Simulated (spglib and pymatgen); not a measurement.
```cif
data_Ga2Mg2S5
_chemical_formula_sum 'Mg2 Ga2 S5'
_space_group_name_H-M_alt 'P-3m1'
_space_group_IT_number 164
_space_group_name_Hall '-P 3 2"'
_cell_length_a 3.70400
_cell_length_b 3.70400
_cell_length_c 15.35635
_cell_angle_alpha 90.000
_cell_angle_beta 90.000
_cell_angle_gamma 120.000
loop_
_atom_site_label
_atom_site_type_symbol
_atom_site_symmetry_multiplicity
_atom_site_Wyckoff_symbol
_atom_site_fract_x
_atom_site_fract_y
_atom_site_fract_z
_atom_site_occupancy
Mg1 Mg 2 d 0.33333 0.66667 0.09916 1
Ga1 Ga 2 d 0.66667 0.33333 0.32845 1
S1 S 2 d 0.33333 0.66667 0.39274 1
S2 S 2 d 0.66667 0.33333 0.18645 1
S3 S 1 a 0.00000 0.00000 0.00000 1
```

**Question.** Do the factor-group analysis of the Γ-point phonons.

**Answer.** Point group -3m, 9 atoms in the primitive cell, 27 modes. Γ = 4A1g + 4Eg + 5A2u + 5Eu. Acoustic: A2u + Eu. IR active: 4A2u + 4Eu. Raman active: 4A1g + 4Eg. Silent: none. (Labels as in phonopy's character tables, standard setting.)

Coordinates from mp-1206963 of the Materials Project (computed, not measured). Worked out with spglib and pymatgen to 0.01 Å.
